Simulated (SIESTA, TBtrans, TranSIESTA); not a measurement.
# SZP against a PBE, DZP reference: atomic chains with a guest or a stretched bond

How far does the conductance move between the reference level (PBE, DZP, open boundaries) and SZP, and what does the change save or cost?

**Method.** SIESTA 5.4.2 with TranSIESTA and TBtrans: numerical atomic orbitals, PseudoDojo norm-conserving files converted to PSML, energy shift 0.01 Ry unless named, half-infinite leads by self-energies, 300 K. The conductance is the thermal mean of T(E) in units of G0 = 2e²/h for one cell. Reference: PBE, DZP, open boundaries. Compared level: one orbital a valence shell with polarisation. Both levels of a row ran on one geometry, relaxed or as built as listed.

Results:

| row | junction | relaxed | channels of the lead, reference | G (G0), reference | G (G0), SZP | ratio | r.m.s. difference of T(E), ±0.6 eV | core-min, reference | core-min, SZP |
| --- | --- | --- | --- | --- | --- | --- | --- | --- | --- |
| 1 | Rh chain with one Se atom in line | no | 5.99 | 2.79 | 2.77 | 0.991 | 0.039 | 4.1 | 3.3 |
| 2 | Os chain with two N atoms in line | yes | 6.00 | 1.94 | 2.00 | 1.03 | 0.060 | 2.7 | 2.1 |
| 3 | C3 chain between two Pb chains | no | 3.00 | 1.59 | 1.56 | 0.986 | 0.043 | 1.6 | 1.5 |
| 4 | C5 chain between two Pt chains | yes | 4.00 | 1.25 | 1.17 | 0.934 | 0.16 | 3.0 | 2.5 |
| 5 | BN in line between two Sn chains | yes | 3.00 | 1.17 | 1.12 | 0.957 | 0.056 | 2.1 | 1.9 |
| 6 | H2 in line between two Nb chains | yes | 6.00 | 1.04 | 1.05 | 1.00 | 0.0035 | 2.8 | 2.3 |
| 7 | Cu chain with an H atom on top of one atom | partly | 1.00 | 0.921 | 0.980 | 1.06 | 0.27 | 1.7 | 1.3 |
| 8 | Al chain with one N atom in line | yes | 2.00 | 0.523 | 0.507 | 0.970 | 0.028 | 3.5 | 2.9 |
| 9 | C chain with one bond drawn out by 0.8 Å | no | 2.00 | 0.494 | 0.457 | 0.925 | 0.038 | 1.6 | 1.3 |
| 10 | Ag chain with one S atom in line | yes | 1.00 | 0.369 | 0.401 | 1.09 | 0.025 | 2.3 | 3.0 |
| 11 | Li chain with one S atom in line | yes | 1.00 | 0.00159 | 0.00274 | 1.73 | 0.0016 | 7.4 | 5.5 |

**Reading.** 10 of the 11 junctions come within 10 % of PBE with DZP, and 11 within a factor of 2. The geometric mean of the ratios, exp of the mean of their logarithms, is exp(0.044) = 1.04; ratios over 1.02: 4, under 0.98: 4; without the row that departs most the mean is 0.993. The largest departure in the logarithm is row 11 (Li chain with one S atom in line), a ratio of 1.73. The cost is 0.73 to 1.3 times that of the reference, 0.81 at the median.

What the numbers leave out: DZP is a reference here, not the truth: the basis is incomplete, most of all across vacuum, semilocal functionals misplace levels, and spin-orbit coupling is left out. No row is spin-polarised, though low-coordinated Nb, Os, Pt and Rh can carry moments. Lone O2, N, B, C or O guests can be open-shell. Times come from shared hosts. Of the 420 sessions of this class, the number left out whole is 136, for an early edition of the runs, faulty files, no convergence, a gapped lead or one at a band edge, G over 15 % from T(E_F), a Fermi level near vacuum, forces over 9 eV/Å or a relaxation far from its end, over 0.1 electron out of balance, couplings past the next layer or a poor join to the electrodes, a rerun that disagreed, or no guest. 63 sessions, partly the same, have records that are kept apart from joined tables.

Measured cost of this study's runs, whether or not they are used above (PBE), on shared hosts:

| program | run | formula | atoms | k-mesh | basis | transverse mesh | hardware | runs | wall time |
| --- | --- | --- | --- | --- | --- | --- | --- | --- | --- |
| SIESTA | SCF | Rh | 4 | 1×1×2 | DZP; SZP | 1×1 | 2 MPI ranks of Arm Neoverse V1 | 2 | 7.5 to 8.3 s each |
| TranSIESTA | SCF | Rh12Se | 13 | 1×1×2 | DZP; SZP | 1×1 | 2 MPI ranks of Arm Neoverse V1 | 2 | 89 s to 1.8 min each |
| TBtrans | transmission | Rh12Se | 13 | 1×1×2 | DZP; SZP | 1×1 | 2 MPI ranks of Arm Neoverse V1 | 2 | 2.2 to 5.2 s each |
| SIESTA | relaxation | Os6N; Sn10BN | 12 to 14 | 1×1×3 to 1×1×4 | DZP | – | 4 MPI ranks of Arm Neoverse V1 | 2 | 2.8 to 3.9 min each |
| SIESTA | SCF | Os; Sn | 3 to 4 | 1×1×2 | DZP; SZP | 1×1 | 4 MPI ranks of Arm Neoverse V1 | 4 | 3.7 to 4.5 s each |
| TranSIESTA | SCF | Os6N; Sn10BN | 12 to 14 | 1×1×2 | DZP; SZP | 1×1 | 4 MPI ranks of Arm Neoverse V1 | 4 | 23 to 33 s each |
| TBtrans | transmission | Os6N; Sn10BN | 12 to 14 | 1×1×2 | DZP; SZP | 1×1 | 4 MPI ranks of Arm Neoverse V1 | 4 | 1.1 to 2.9 s each |
| SIESTA | SCF | Pb | 3 | 1×1×2 | DZP; SZP | 1×1 | 2 MPI ranks of Arm Neoverse V2 | 2 | 5.1 to 7.1 s each |
| TranSIESTA | SCF | Pb10C3 | 13 | 1×1×2 | DZP; SZP | 1×1 | 2 MPI ranks of Arm Neoverse V2 | 2 | 38 to 39 s each |
| TBtrans | transmission | Pb10C3 | 13 | 1×1×2 | DZP; SZP | 1×1 | 2 MPI ranks of Arm Neoverse V2 | 2 | 1.5 to 2.4 s each |
| SIESTA | relaxation | Pt12C5 | 17 | 1×1×3 | DZP | – | 2 MPI ranks of Intel Xeon Platinum 8375C at 2.90GHz (Ice Lake) | 1 | 5.4 min |
| SIESTA | SCF | Pt | 4 | 1×1×2 | DZP; SZP | 1×1 | 2 MPI ranks of Intel Xeon Platinum 8375C at 2.90GHz (Ice Lake) | 2 | 8.3 to 8.5 s each |
| TranSIESTA | SCF | Pt12C5 | 17 | 1×1×2 | DZP; SZP | 1×1 | 2 MPI ranks of Intel Xeon Platinum 8375C at 2.90GHz (Ice Lake) | 2 | 65 to 76 s each |
| TBtrans | transmission | Pt12C5 | 17 | 1×1×2 | DZP; SZP | 1×1 | 2 MPI ranks of Intel Xeon Platinum 8375C at 2.90GHz (Ice Lake) | 2 | 1.9 to 3.8 s each |
| SIESTA | relaxation | Nb6H | 14 | 1×1×4 | DZP | – | 4 MPI ranks of Arm Neoverse V2 | 1 | 4.4 min |
| SIESTA | SCF | Nb | 4 | 1×1×2 | DZP; SZP | 1×1 | 4 MPI ranks of Arm Neoverse V2 | 2 | 4 to 4.4 s each |
| TranSIESTA | SCF | Nb6H | 14 | 1×1×2 | DZP; SZP | 1×1 | 4 MPI ranks of Arm Neoverse V2 | 2 | 29 to 36 s each |
| TBtrans | transmission | Nb6H | 14 | 1×1×2 | DZP; SZP | 1×1 | 4 MPI ranks of Arm Neoverse V2 | 2 | 1.3 to 2.5 s each |
| SIESTA | SCF | Cu | 4 | 1×1×2 | DZP; SZP | 1×1 | 1 thread of Intel Xeon 6975P-C (Granite Rapids) | 2 | 9.7 to 14 s each |
| TranSIESTA | SCF | Cu13H | 14 | 1×1×2 | DZP; SZP | 1×1 | 1 thread of Intel Xeon 6975P-C (Granite Rapids) | 2 | 63 to 83 s each |
| TBtrans | transmission | Cu13H | 14 | 1×1×2 | DZP; SZP | 1×1 | 1 thread of Intel Xeon 6975P-C (Granite Rapids) | 2 | 3.8 to 8 s each |
| SIESTA | relaxation | Al12N; Li10S | 11 to 13 | 1×1×3 to 1×1×4 | DZP | – | 1 thread of Intel Xeon Platinum 8259CL at 2.50GHz (Skylake/Cascade Lake) | 2 | 7.6 to 12 min each |
| SIESTA | SCF | Al; Li | 3 to 4 | 1×1×2 | DZP; SZP | 1×1 | 1 thread of Intel Xeon Platinum 8259CL at 2.50GHz (Skylake/Cascade Lake) | 4 | 11 to 26 s each |
| TranSIESTA | SCF | Al12N; Li10S | 11 to 13 | 1×1×2 | DZP; SZP | 1×1 | 1 thread of Intel Xeon Platinum 8259CL at 2.50GHz (Skylake/Cascade Lake) | 4 | 2.5 to 7.2 min each |
| TBtrans | transmission | Al12N; Li10S | 11 to 13 | 1×1×2 | DZP; SZP | 1×1 | 1 thread of Intel Xeon Platinum 8259CL at 2.50GHz (Skylake/Cascade Lake) | 4 | 0.92 to 5.3 s each |
| SIESTA | SCF | C; Ag | 3 to 6 | 1×1×2 | DZP; SZP | 1×1 | 1 thread of Intel Xeon at 2.70GHz | 4 | 7 to 23 s each |
| TranSIESTA | SCF | C; Ag10S | 11 to 16 | 1×1×2 | DZP; SZP | 1×1 | 1 thread of Intel Xeon at 2.70GHz | 4 | 68 s to 2.5 min each |
| TBtrans | transmission | C; Ag10S | 11 to 16 | 1×1×2 | DZP; SZP | 1×1 | 1 thread of Intel Xeon at 2.70GHz | 4 | 3.8 to 11 s each |
| SIESTA | relaxation | Ag10S | 11 | 1×1×4 | DZP | – | 1 thread of Intel Xeon at 2.70GHz | 1 | 4.3 min |

Each time is that of one step. Some steps read the files of earlier runs, which need not all be listed here.
